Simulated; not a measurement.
Input file for the program: R-SVWN5/def2-TZVPPD on CH2F2 (SMILES FCF) with ghost functions. Files ending in .json are basis or fitting sets from the Basis Set Exchange.

Input for the program:
```yaml
crystal:
  periodic: [false, false, false]
  atoms:
    - {symbol: F, position_ang: [0.56775297, 0.65024915, 2.96291849]}
    - {symbol: C, position_ang: [-0.46301532, 0.03809762, 3.61550871]}
    - {symbol: F, position_ang: [-0.13522480, -1.27132952, 3.79942379]}
    - {symbol: H, position_ang: [-1.35115444, 0.09172905, 2.98564935]}
    - {symbol: H, position_ang: [-0.58303914, 0.50979798, 4.59196060]}
basis:
  gaussian:
    orbitals: def2-TZVPPD.json
    ghost_atoms:
      - {symbol: P, position_ang: [-0.48406580, -0.46316759, 0.00167095]}
      - {symbol: H, position_ang: [0.54724184, -1.35074900, 0.39516458]}
      - {symbol: H, position_ang: [-0.61490436, -1.03029662, -1.29180492]}
      - {symbol: H, position_ang: [0.41494728, 0.54533969, -0.42539514]}
hamiltonian:
  xc: {name: SVWN5}
scf: {lower_state_search: off}
```

It printed:

```
WARN dft: RAYON_NUM_THREADS=1 ignored (pool sized by the plan → 1); use --threads N
Functional definition: SVWN5
these checks for a lower state are left out or cut short: stability, starts, cluster_reference, orbital_swaps, neighbouring_geometries, increment
integrals: 0.16 GiB planned
1153 factors; their error is unknown
mean field: 1.14 GiB planned
mean field evaluation 1: about -6459.6297 eV, gradient 3.4e1 eV
mean field evaluation 2: about -6458.2956 eV, gradient 4.6e1 eV
mean field evaluation 4: about -6461.7399 eV, gradient 3.7e0 eV
mean field evaluation 8: about -6461.7452 eV, gradient 4.8e-2 eV
mean field evaluation 16: about -6461.7452 eV, gradient 2.9e-6 eV
mean field -6461.74523182 eV, -237.4647573410 hartree, gradient 2.9e-6 eV, S^2 0.000000; 0 other end points of the search recorded, 0 dependent functions left out
reference -6461.74527745 eV, -237.4647590182 hartree; 13, 13 occupied and 237, 237 virtual orbitals, 1153 factors
Total energy: -6461.74527745 eV, -237.4647590182 hartree
Checks for a lower state left out: stability, starts, cluster_reference, orbital_swaps, neighbouring_geometries, increment
```

The run converged.

Cost: about 1.3 core-seconds (a rough figure).
